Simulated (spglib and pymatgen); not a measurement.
The cell below is in an arbitrary setting: basis, origin, orientation and order of atoms are not standard.

```
CELL_PARAMETERS angstrom
      0.00000     0.00000   -14.59309
     12.31415    -4.06509    14.59309
      0.00000    -4.06509     0.00000
ATOMIC_POSITIONS crystal
  Ba 0.14494 0.29637 0.67532
  Ba 0.46790 0.79637 0.17532
  Ba 0.63008 0.28151 0.19018
  Ba 0.95304 0.78151 0.69018
  S  0.35448 0.56140 0.41029
  S  0.78842 0.06140 0.91029
  S  0.67735 0.83164 0.64005
  S  0.04562 0.95850 0.01319
  S  0.00603 0.33164 0.14005
  S  0.69630 0.66323 0.30846
  S  0.40168 0.41465 0.05704
  S  0.42063 0.24624 0.72545
  S  0.89148 0.45850 0.51319
  S  0.05236 0.11938 0.35231
  S  0.44772 0.91465 0.55704
  S  0.65026 0.16323 0.80846
  S  0.74350 0.51648 0.95521
  S  0.20650 0.61938 0.85231
  S  0.09195 0.74624 0.22545
  S  0.30956 0.01648 0.45521
  Tb 0.72972 0.11768 0.35401
  Tb 0.08962 0.47093 0.50076
  Tb 0.52574 0.61768 0.85401
  Tb 0.00836 0.60695 0.86474
  Tb 0.57224 0.46020 0.51149
  Tb 0.87234 0.97093 0.00076
  Tb 0.22564 0.10695 0.36474
  Tb 0.36826 0.96020 0.01149
```

Problem. Reduce this cell to its standard setting and name the space group.

Solution. Orthorhombic, point group mmm, Pearson symbol oP28; the primitive cell holds 28 atoms. Sites, in one of the equivalent choices of origin:

Space group Pnma (No. 62); a = 12.3141 Å, b = 4.0651 Å, c = 14.5931 Å, α = 90.00°, β = 90.00°, γ = 90.00°

| atom | site | symmetry | x | y | z |
|---|---|---|---|---|---|
| Ba | 4c | .m. | 0.2426 | 0.7500 | 0.3385 |
| Tb | 4c | .m. | 0.0680 | 0.7500 | 0.1086 |
| Tb | 4c | .m. | 0.4213 | 0.2500 | 0.1020 |
| S | 4c | .m. | 0.2073 | 0.2500 | 0.1643 |
| S | 4c | .m. | 0.1243 | 0.2500 | 0.4770 |
| S | 4c | .m. | 0.0225 | 0.2500 | 0.7170 |
| S | 4c | .m. | 0.4196 | 0.2500 | 0.4229 |

Coordinates from mp-1193223 of the Materials Project (computed, not measured). (spglib and pymatgen; tolerance 0.01 Å.)
